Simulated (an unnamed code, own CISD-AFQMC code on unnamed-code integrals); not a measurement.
H2NS, SMILES `N[S+]` (lower singlet) (charge 1, multiplicity 1). This singlet lies 0.64 eV below the relaxed triplet at the level composite: frozen-core CCSD(T) with HF/cc-pVQZ and the correlation energy extrapolated as X^-3 from cc-pVTZ and cc-pVQZ, plus phaseless AFQMC minus CCSD(T) in cc-pVTZ // B3LYP-D3(BJ)/def2-TZVP (unnamed code).

Cartesian coordinates (Å):
```xyz
4

N     -0.1133     0.0053    -0.0011
S      1.4342    -0.0666     0.0143
H     -0.6201     0.8976    -0.0080
H     -0.7007    -0.8363    -0.0052
```
Charge +1, spin multiplicity 1.

Frozen-core correlation energies in cc-pVDZ at a geometry from B3LYP-D3(BJ)/def2-TZVP, on an HF energy of -452.80827 Ha (<S^2> = 0.00, restricted and unstable towards unrestricted orbitals). Wave-function levels are from the unnamed code, the walk from an own CISD-AFQMC code on the unnamed code integrals (time step 0.005/Ha, trial state from CCSD amplitudes, largest double 0.14).

```tsv
level	correlation energy (mHa)
MP2	-295.0
CCSD	-319.3
CCSD(T)	-330.6
CCSDTQ	-332.3
```

Q: What correlation energy does phaseless AFQMC give, and where does it lie among these levels?

A: -331.3 ± 0.4 mHa (one standard error). AFQMC minus each level: MP2 -36.3 mHa, CCSD -12.0 mHa, CCSD(T) -0.7 mHa, CCSDTQ +1.0 mHa.
